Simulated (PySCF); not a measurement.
Gas-phase reaction: GeH₂Cl₂ + 2 H ⇌ GeH₄ + Cl₂

Method: PySCF energies plus ideal-gas RRHO corrections (1 bar). † marks an energy on the PBE0/def2-TZVP geometry and frequencies; other levels use their own. Open shells (unrestricted): H (multiplicity 2); the rest are closed-shell singlets. B3LYP is the form with VWN-RPA correlation. Ge: all electrons, no relativistic terms.

HF/def2-TZVP† gives ΔH°(298 K) = -16 kJ.

Task: What do B3LYP/def2-TZVP†, PBE/def2-TZVP†, PBE/def2-SVP give?

Result: B3LYP/def2-TZVP†: -155 kJ; PBE/def2-TZVP†: -137 kJ; PBE/def2-SVP: -120 kJ. For scale, ΔH°(298 K) is -16 kJ at this level, -134 kJ at ωB97M-V/def2-TZVP†, and runs from -230 to -5 kJ over the 20 levels computed.
